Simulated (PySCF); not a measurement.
Gas-phase reaction: 2 SbI₃ + 6 H = 2 SbH₃ + 3 I₂

Method: PySCF energies plus ideal-gas RRHO corrections (1 bar). † marks an energy on the PBE0/def2-TZVP geometry and frequencies; other levels use their own. Open shells (unrestricted): H (multiplicity 2); the rest are closed-shell singlets. I, Sb: scalar-relativistic def2 core potential, no spin-orbit coupling.

ωB97M-V/def2-TZVP† gives ΔH°(298 K) = -804 kJ.

Question: What do BLYP/def2-TZVP†, PBE0/def2-TZVP, LDA/def2-TZVP† give?

Answer: BLYP/def2-TZVP†: -819 kJ; PBE0/def2-TZVP: -742 kJ; LDA/def2-TZVP†: -849 kJ. For scale, ΔH°(298 K) is -804 kJ at this level, -802 kJ at ωB97X-V/def2-TZVP†, and runs from -863 to -541 kJ over the 18 levels computed.
